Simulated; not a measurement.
# Ba3PN in P4mm, a phase reached by a soft mode: a soft mode frozen in, part 3 of 3

Which phase does Ba3PN in P4mm, a phase reached by a soft mode fall into along its unstable mode, and how much energy does it gain?

DFT PBEsol, scalar-relativistic, plane waves, PAW; PAW set soft_1.

So far. Step 5 (Energy along the mode, all amplitudes (two of the runs …): The lowest of the steps tried is at 0.08 Å, 0.388 meV/atom below the parent; the bottom of the well need not coincide with a step. Step 7 (The new phase in its own primitive cell): The largest force component left is 0.96 meV/Å and the pressure is 0.004 GPa, within the tolerances set. The cell now holds 29.31 Å³/atom.

The structure was built from a prototype and need not be the compound's stable phase.

**8. Modes of the new phase**

A relaxed structure may still be a saddle point, so its zone-centre modes are computed. The response to a homogeneous field gives the Born charges and the dielectric tensor.

input.yaml

```yaml
crystal:
  lattice:
    - [5.1417993082, 0.0, 0.0002037718]
    - [0.0, 5.1235900081, 0.0]
    - [-0.3586421297, 0.0, 5.5637570181]
  atoms:
    - { symbol: P, position: [0.9829237867, 0.0, 0.0535124602] }
    - { symbol: "N", position: [0.4772421345, 0.5, 0.5429962468] }
    - { symbol: Ba, position: [0.0020874486, 0.5, 0.4227206306] }
    - { symbol: Ba, position: [0.4448667341, 0.5, 0.9879270712] }
    - { symbol: Ba, position: [0.5855921203, 0.0, 0.5317401501] }
kpoints:
  mp_grid: { grid: [6, 6, 4] }
hamiltonian:
  xc: pbesol
  pseudopotentials: { kind: paw, paw: { folder: soft_1 }, xc_functional: pbe }
scf:
  occupations: { method: fixed }
output:
  eigenvalues: true
phonons:
  method: dfpt
  dielectric: true
  rigid_motions: translations
```

Started as:

```console
dft run input.yaml --threads 4 --pin off --max-ram 16384MiB --backend cpu --events-out ev --progress --plain --runs-dir out
```

Numbers of over 12 decimals in the logs are rounded to 6 here.

The log of the run:

```text
[...]
Crystal: 5 atoms, lattice volume = 146.575 Å³
Basis set: ecut = 420 eV, 2865 PW (Γ), exchange–correlation on 72×72×80 points (8 copies of the dense FFT grid, shifted against one another)
Bands: 25, of which v1, the nominal top of the filled ones, is band 20 counted from 1 (19 counted from 0)
Symmetry: 2 space group operations
k-points: 76 of 144 (irreducible under 1 space group operation, time reversal used)
[...]
SCF iter   1: F=—  HF=-18710.855650 eV  |F-HF|=—  |Δ(HF+E_count)|=         —  Δρ=2.44e-2  dr2=1.66e0  ethr=3.10e-3  ⟨swp⟩=6.7  Hψ=9373  notcnv=0  defer=168
[...]
SCF iter  11: F=-18710.450380 eV  HF=-18710.450380 eV  |F-HF|=3.64e-12  |Δ(HF+E_count)|=  8.73e-11  Δρ=6.84e-8  dr2=1.23e-11  ethr=1.00e-12  ⟨swp⟩=15.9  Hψ=14433  notcnv=0
SCF 1 converged in 11 iterations: F = -18710.450380 eV  dr2 = 1.23e-11
[...]
NSCF: frozen V_eff on 2 k-points
[...]
Bands: 21, of which v1, the nominal top of the filled ones, is band 20 counted from 1 (19 counted from 0)
k-points: 96 of 384 (time reversal used)
[...]
Eigensolver: Dense (96 Hₖ)
SCF iter   1: F=—  HF=-18710.438127 eV  |F-HF|=—  |Δ(HF+E_count)|=         —  Δρ=1.18e-4  dr2=7.38e-6  ethr=1.00e-1
[...]
SCF iter   4: F=-18710.438132 eV  HF=-18710.438132 eV  |F-HF|=1.39e-8  |Δ(HF+E_count)|=   1.87e-7  Δρ=4.51e-6  dr2=4.22e-8  ethr=2.42e-9
SCF 1 converged in 4 iterations: F = -18710.438132 eV  dr2 = 4.22e-8
[...]
SCF converged after 11 iterations
Free energy (F): -18710.450380 eV
[...]
Internal energy: -18710.450380 eV  (E = F + TS)
E sigma→0 (E₀):  -18710.450380 eV
Fermi energy:    8.459683 eV
[...]
--- Band table (eV; the first three rows and the last of 76) ---
  k-point 0: bands = [... 16 lower, 7.7416, 8.0855, 8.1051, 8.2254, 9.2772, 9.5377, 9.7808, 10.0403, ... 1 higher]
  k-point 1: bands = [... 16 lower, 7.6225, 7.6600, 7.9509, 8.1502, 9.5173, 9.9823, 10.4769, 10.7159, ... 1 higher]
  k-point 2: bands = [... 16 lower, 7.5492, 7.6757, 7.8106, 8.2337, 10.2423, 10.7041, 10.7397, 11.0253, ... 1 higher]
  k-point 75: bands = [... 16 lower, 6.7336, 7.8089, 7.8501, 7.9385, 10.2630, 10.5375, 10.9040, 11.1796, ... 1 higher]
[...]
ASR residual: 3.694e-5 → 0.000e0 eV/Å²; symmetrization residual: 3.988e-5 eV/Å²
  ASR residual per site (eV/Å²): 1.07e-5 3.69e-5 1.75e-5 2.22e-5 3.28e-5
[...]
ε∞ (high-frequency dielectric tensor):
        9.431495     0.000000    -0.188591
        0.000000    10.187558     0.000000
       -0.188591     0.000000     9.371149
  ε⁰ (static dielectric tensor: ions relaxed, cell fixed):
       35.601172    -0.000000     0.739320
       -0.000000    54.365096    -0.000000
        0.739320    -0.000000    27.173422
  ε⁰ − ε∞ (ionic part):
       26.169677    -0.000000     0.927911
       -0.000000    44.177538    -0.000000
        0.927911    -0.000000    17.802273
[...]
Born effective charges Z* (e; rows j = field, columns β = displacement):
    site 0:
        -3.25105   -0.00000   -0.01039
        -0.00000   -3.59742   -0.00000
         0.00590   -0.00000   -3.35836
    site 1:
        -4.07116    0.00000   -0.09546
         0.00000   -4.39854   -0.00000
        -0.21053   -0.00000   -4.04565
    site 2:
         3.13208    0.00000    0.09691
         0.00000    1.97590    0.00000
         0.37182    0.00000    1.89619
    site 3:
         2.41624    0.00000   -0.08572
        -0.00000    2.32484    0.00000
        -0.23831    0.00000    3.20344
    site 4:
         1.77389    0.00000    0.09467
         0.00000    3.69521    0.00000
         0.07113    0.00000    2.30439
  Z* charge neutrality: 4.433e-3 e pre-enforcement
[...]
optical modes at Γ without the LO–TO term, one row a degenerate level:
      ω (cm⁻¹)  modes    IR ((D/Å)²/amu)
         34.44      1             1.8436
         46.63      1             0.5578
         61.88      1             1.2638
         86.04      1             7.6133
        117.44      1             0.0288
        121.73      1             3.7934
        127.25      1             1.3743
        132.82      1             7.8411
        135.16      1            11.2793
        193.24      1            32.2121
        284.94      1            25.6569
        307.77      1            28.9343
  optical modes at Γ + LO–TO along q̂ = [1.0000, 0.0000, 0.0000]:
      ω (cm⁻¹)  modes    IR ((D/Å)²/amu)
         34.44      1             1.8436
         47.81      1             0.3002
         64.09      1             0.3138
        115.10      1             1.0973
[...]
optical modes at Γ + LO–TO along q̂ = [0.0000, 1.0000, 0.0000]:
      ω (cm⁻¹)  modes    IR ((D/Å)²/amu)
[...]
optical modes at Γ + LO–TO along q̂ = [0.0000, 0.0000, 1.0000]:
      ω (cm⁻¹)  modes    IR ((D/Å)²/amu)
         34.44      1             1.8436
         47.74      1             0.4825
         63.52      1             0.7954
         86.05      1             7.6235
        117.44      1             0.0288
        124.79      1             0.1427
        127.39      1             1.1535
        135.16      1            11.2793
        165.95      1             3.6422
        193.24      1            32.2121
        305.14      1            27.8942
        363.14      1            35.3009
```

The job ended after 2.9 min (4 threads of Arm Neoverse V2, shared host; peak memory 1.7 GiB; 11 min of CPU time).

This step gave:

| Quantity | Value |
| --- | --- |
| sum-rule residual before enforcement | 3.69e-5 eV/Å² |
| miss of the charge sum rule | 0.004433 e |
| estimated error of the dielectric tensor | 0.04206 |
| estimated error of the Born charges | 0.02231 e |
| point group | m |
| highest optical mode at the zone centre (no LO-TO term) | 307.8 cm⁻¹ |
| lowest optical zone-centre mode | 34.44 cm⁻¹ |
| mean high-frequency dielectric constant | 9.663 |
| largest Born charge (third of the trace) | -4.172 e |
| mean static dielectric constant | 39.05 |
| top of the zone-centre spectrum with the field | 378.6 cm⁻¹ |

Patterns of degenerate modes are one choice out of their space. Modes at Γ, with each element's share of the kinetic energy:

```tsv
mode	frequency (cm⁻¹)	symmetry	P %	N %	Ba %
1	0.0	acoustic	7	3	90
2	0.0	acoustic	7	3	90
3	0.0	acoustic	7	3	90
4	34.4	A''	3	1	95
5	46.6	A'	1	0	99
6	61.9	A'	3	1	97
7	86.0	A'	77	0	23
8	117.4	A''	7	7	85
9	121.7	A'	28	1	71
10	127.2	A'	14	1	85
11	132.8	A'	63	1	36
12	135.2	A''	83	0	17
13	193.2	A''	0	88	12
14	284.9	A'	1	95	4
15	307.8	A'	0	95	5
```

Displacements in mode 4 (34.4 cm⁻¹), the largest set to 1:
```
P1   0.00 -0.47  0.00
N2   0.00 -0.47  0.00
Ba3  0.00 -0.67  0.00
Ba4  0.00  1.00  0.00
Ba5  0.00 -0.18  0.00
```

Displacements in mode 6 (61.9 cm⁻¹), the largest set to 1:
```
P1  -0.51  0.00 -0.32
N2  -0.42  0.00 -0.30
Ba3 -0.17  0.00 -0.86
Ba4  1.00  0.00  0.03
Ba5 -0.67  0.00  0.93
```

Optical modes at the zone centre, without and with the macroscopic field of the longitudinal modes; each column is sorted by frequency, so a row need not hold one and the same mode. Modes with and without the field, by row:

```tsv
rank among optical modes	no field (cm⁻¹)	q along (1, 0, 0) (cm⁻¹)	q along (0, 1, 0) (cm⁻¹)	q along (0, 0, 1) (cm⁻¹)
1	34.4	34.4	44.6	34.4
2	46.6	47.8	46.6	47.7
3	61.9	64.1	61.9	63.5
4	86	115.1	86	86
5	117.4	117.4	117.5	117.4
6	121.7	121.8	121.7	124.8
7	127.2	132.8	127.2	127.4
8	132.8	135.2	132.8	135.2
9	135.2	140.8	149.5	165.9
10	193.2	193.2	284.9	193.2
11	284.9	286.1	307.8	305.1
12	307.8	378.6	311.8	363.1
```

Born charge (rows field, columns displacement) (e), principal values of the symmetric part by kind of site:

```tsv
atom	atoms with these values	low	middle	high	mean
P1	1	-3.60	-3.36	-3.25	-3.40
N2	1	-4.40	-4.21	-3.90	-4.17
Ba3	1	1.85	1.98	3.18	2.33
Ba4	1	2.32	2.38	3.24	2.65
Ba5	1	1.76	2.32	3.70	2.59
```

In full for P1:

```
-3.25  0.00 -0.01
 0.00 -3.60  0.00
 0.01  0.00 -3.36
```

High-frequency dielectric tensor:

```
 9.43  0.00 -0.19
 0.00 10.19  0.00
-0.19  0.00  9.37
```

Static dielectric tensor (ions relaxed, fixed cell):

```
35.60  0.00  0.74
 0.00 54.37  0.00
 0.74  0.00 27.17
```

Transverse modes. Lines of the infrared spectrum (strongest = 100):

```tsv
position (cm⁻¹)	label	relative intensity
34	A''	5.7
47	A'	1.7
62	A'	3.9
86	A'	24
117	A''	0.1
122	A'	12
127	A'	4.3
133	A'	24
135	A''	35
193	A''	100
285	A'	80
308	A'	90
```

Before it was imposed, the acoustic sum rule was missed by 3.7e-5 eV/Å² and the charge sum rule by 0.0044 e. Small misses are needed for a sound result but don't prove that mesh and cutoff are converged. The lowest optical mode is real, 34.4 cm⁻¹.

The log warns of the k mesh: “the force constants stand on the 6×6×4 k-mesh, whose period is 9.57 times the interband length at k = (0.0000, 0.0000, 0.0000), direct gap 1.052 eV, under 14: take them and everything formed from them as unconverged”.

**9. The phases reached**

The phases reached along the modes that were followed are set side by side.

Energies are those of the first relaxation, on the mesh of the frozen mode; space group, volume and gap are those of the last relaxation. Phases, by row:

```tsv
mode frozen in	space group	energy from parent (meV/atom)	volume (Å³/atom)	gap on mesh (eV)	lowest zone-centre optical mode (cm⁻¹)	largest shift (Å)
parent	P4mm	0	30.51	0.664	–	–
q = (0, 0, 0), 46i cm⁻¹	Cm	-2.53	30.18	0.675	-29.1	0.128
q = (0, 0, 0), 46i cm⁻¹	Pm	-13.12	29.31	0.817	34.4	0.589
```

**10. Outcome**

```json
{
  "unstable mode of the parent": "q = (0, 0, 0), 46i cm⁻¹",
  "depth at the lowest point sampled": "0.388 meV/atom",
  "largest atomic shift at that point": "0.08 Å",
  "space group reached (within 0.01 Å)": "Pm",
  "energy gained over the parent (first relaxation, on the mesh of the frozen mode)": "13.1 meV/atom",
  "volume per atom, phase reached": "29.3 Å³",
  "gap on the k-mesh, phase reached": "0.817 eV",
  "lowest optical zone-centre mode, phase reached": "34.4 cm⁻¹",
  "highest optical mode at the zone centre (no LO-TO term), phase reached": "308 cm⁻¹"
}
```

From this start the structure relaxes into Pm, 13.1 meV/atom below the parent. At the parent's cell the well is 0.388 meV/atom deep on the steps tried, with its lowest point at a shift of 0.08 Å. Relaxing atoms and cell changes the gain by +12.73 meV/atom against the lowest step (energies at zero smearing). Most of the total comes from this relaxation. The frozen pattern makes up only 21 % of the final shifts of the atoms, so other modes or strain give most of the change. The new phase has no imaginary mode at the zone centre of its cell; other wavevectors were not checked. How so shallow a well moves with the k mesh was not tested. Of the 2 patterns followed to their end from this parent, this one reaches the lowest energy. Each path keeps the symmetry of its pattern, so a lower phase may lie along a pattern not tried. With the field response the log warns that the k mesh is coarse for the force constants too, so the frequencies may not be converged. Spin-orbit coupling is left out, which can matter for the heavy elements here. The PAW files were made for PBE and serve the other functionals too. The starting cell was built on a prototype and not taken from a measurement, so the phase need not exist.

[Logs are printed without paths, hosts, clocks, repeated set-up lines and the standing remarks that a program may print on its own settings, such as how far it seeks lower states.]

[Hosts, paths, dates, database ids (printed as entryN), source tags and the programs' standing remarks are cut or masked in the printed files.]
